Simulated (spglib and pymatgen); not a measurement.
This cell was written in a non-standard basis with a shifted origin.

```yaml
crystal:
  lattice:
    - [-7.31461, 4.57183, 0.00000]
    - [-7.31461, 0.00000, 0.00000]
    - [7.28531, 4.57183, 7.98370]
  atoms:
    - { symbol: Ca, position: [0.29519, 0.25831, 0.38672] }
    - { symbol: I, position: [0.61952, 0.85911, 0.06239] }
    - { symbol: I, position: [0.97086, 0.65751, 0.71105] }
    - { symbol: I, position: [0.95356, 0.19809, 0.22835] }
    - { symbol: I, position: [0.63682, 0.31853, 0.54509] }
    - { symbol: Pb, position: [0.29519, 0.75831, 0.88672] }
```

Task: What is the symmetry of this crystal? Give space group, standard cell and sites.

Result: Monoclinic, point group 2/m, Pearson symbol mP6; the primitive cell holds 6 atoms. Sites, in one of the equivalent choices of origin:

Space group P2/m (No. 10); a = 7.3146 Å, b = 4.5718 Å, c = 7.9837 Å, α = 90.00°, β = 90.21°, γ = 90.00°

```tsv
atom	site	symmetry	x	y	z
Ca	1f	2/m	0.0000	0.5000	0.5000
Pb	1a	2/m	0.0000	0.0000	0.0000
I	2m	m	0.2435	0.0000	0.3416
I	2n	m	0.7505	0.5000	0.1757
```

Structure: Materials Project mp-754540, relaxed with DFT. By spglib and pymatgen, symprec 0.01 Å.
